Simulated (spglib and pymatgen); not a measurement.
AgTe4Au structure problem

```
AgTe4Au
1.0
    8.98621     0.00000     0.00000
    0.00000     4.61388     0.00000
   -5.71230     0.00000     8.50613
Ag Te Au
2 8 2
Direct
  0.50000   0.51911   0.25000
  0.50000   0.48089   0.75000
  0.19430   0.60949   0.45654
  0.80570   0.39051   0.54346
  0.80570   0.60949   0.04346
  0.19430   0.39051   0.95654
  0.70544   0.03840   0.70645
  0.29456   0.96160   0.29355
  0.29456   0.03840   0.79355
  0.70544   0.96160   0.20645
  0.00000   0.00000   0.50000
  0.00000   0.00000   0.00000
```

Question: Reduce this cell to its standard setting and name the space group.

Answer: Monoclinic, point group 2/m, Pearson symbol mP12; the primitive cell holds 12 atoms. Sites, in one of the equivalent choices of origin:

Space group P2/c (No. 13); a = 8.9862 Å, b = 4.6139 Å, c = 10.2462 Å, α = γ = 90.00°, β = 123.88°

| atom | site | symmetry | x | y | z |
|---|---|---|---|---|---|
| Ag | 2f | 2 | 0.5000 | 0.5191 | 0.2500 |
| Te | 4g | 1 | 0.1943 | 0.6095 | 0.4565 |
| Te | 4g | 1 | 0.2946 | 0.0384 | 0.7935 |
| Au | 2a | -1 | 0.0000 | 0.0000 | 0.0000 |

The structure is the DFT-relaxed one (GGA, GGA+U or r2SCAN) of Materials Project entry mp-3291. Analysis: spglib and pymatgen, 0.01 Å.
